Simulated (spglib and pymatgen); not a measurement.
Space group P4/mmm (No. 123); a = 3.8782 Å, b = 3.8782 Å, c = 12.8104 Å, α = 90.00°, β = 90.00°, γ = 90.00°

```csv
atom,site,symmetry,x,y,z
Ba,2h,4mm,0.5000,0.5000,0.2068
Y,1d,4/mmm,0.5000,0.5000,0.5000
Tl,1a,4/mmm,0.0000,0.0000,0.0000
Cu,2g,4mm,0.0000,0.0000,0.3748
O,2g,4mm,0.0000,0.0000,0.1646
O,4i,2mm.,0.0000,0.5000,0.3876
O,1c,4/mmm,0.5000,0.5000,0.0000
```

### Question
Expand the sites to the full conventional cell.

### Answer
13 atoms, in fractional coordinates:

| atom | x | y | z |
|---|---|---|---|
| Ba | 0.5000 | 0.5000 | 0.2068 |
| Ba | 0.5000 | 0.5000 | 0.7932 |
| Y | 0.5000 | 0.5000 | 0.5000 |
| Tl | 0.0000 | 0.0000 | 0.0000 |
| Cu | 0.0000 | 0.0000 | 0.3748 |
| Cu | 0.0000 | 0.0000 | 0.6252 |
| O | 0.0000 | 0.0000 | 0.1646 |
| O | 0.0000 | 0.0000 | 0.8354 |
| O | 0.0000 | 0.5000 | 0.3876 |
| O | 0.0000 | 0.5000 | 0.6124 |
| O | 0.5000 | 0.0000 | 0.3876 |
| O | 0.5000 | 0.0000 | 0.6124 |
| O | 0.5000 | 0.5000 | 0.0000 |

The structure is the DFT-relaxed one (GGA, GGA+U or r2SCAN) of Materials Project entry mp-654374. (spglib and pymatgen; tolerance 0.01 Å.)
